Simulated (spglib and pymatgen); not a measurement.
An unreduced description of a crystal follows.

```cif
data_Nb4P4Se4
_chemical_formula_sum 'Nb4 P4 Se4'
_space_group_name_H-M_alt 'P 1'
_space_group_IT_number 1
_cell_length_a 12.60054
_cell_length_b 6.97321
_cell_length_c 9.79151
_cell_angle_alpha 111.480
_cell_angle_beta 130.049
_cell_angle_gamma 25.379
loop_
_space_group_symop_operation_xyz
  'x, y, z'
loop_
_atom_site_label
_atom_site_type_symbol
_atom_site_fract_x
_atom_site_fract_y
_atom_site_fract_z
_atom_site_occupancy
Nb1 Nb 0.90363 0.01180 0.04274 1
Nb2 Nb 0.13473 0.51180 0.54274 1
Nb3 Nb 0.13473 0.01180 0.04274 1
Nb4 Nb 0.90363 0.51180 0.54274 1
P1 P 0.51918 0.62874 0.65968 1
P2 P 0.51918 0.39486 0.42580 1
P3 P 0.51918 0.12874 0.15968 1
P4 P 0.51918 0.89486 0.92580 1
Se1 Se 0.80595 0.26180 0.29274 1
Se2 Se 0.80595 0.76180 0.79274 1
Se3 Se 0.23241 0.26180 0.29274 1
Se4 Se 0.23241 0.76180 0.79274 1
```

Task: Determine the space group and list the independent atoms.

Result: Orthorhombic, point group mmm, Pearson symbol oI12; the primitive cell holds 6 atoms. Sites, in one of the equivalent choices of origin:

Space group Immm (No. 71); a = 3.479 Å, b = 4.860 Å, c = 12.601 Å, α = 90.00°, β = 90.00°, γ = 90.00°

```
atom  site  symmetry       x       y       z
----  ----  --------  ------  ------  ------
Nb      4j       mm2  0.0000  0.5000  0.1156
P       4h       m2m  0.5000  0.2339  0.0000
Se      4i       mm2  0.0000  0.0000  0.2132
```

Coordinates from mp-7524 of the Materials Project (computed, not measured). (spglib and pymatgen; tolerance 0.01 Å.)
